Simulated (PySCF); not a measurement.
HNa. Atoms are numbered in the order given.

```xyz
2

Na     0.0000     0.0000    -0.1561
H      0.0000     0.0000     1.7169
```
Charge 0, spin multiplicity 1.

Geometry: B3LYP-D3(BJ)/def2-TZVPD.

All values below come from CAM-B3LYP/def2-TZVPD (PySCF).

The molecule is in vacuum.

Computed frontier levels, gap, dipole moment and polarisability:
```
Item                                                                                                            Value
---------------------------------------------------------------------------------------------  ----------------------
highest occupied level                                                                                       -6.49 eV
lowest empty level                                                                                           -0.82 eV
orbital gap                                                                                                   5.67 eV
dipole moment                                                                                                  6.21 D
quadrupole, principal values (traceless, Buckingham form, about the centre of nuclear charge)   -6.61, 3.31, 3.31 D·Å
mean static polarisability                                                                       38.8 bohr³ (5.76 Å³)
polarisability, principal values                                                               35.5, 35.5, 45.5 bohr³
```
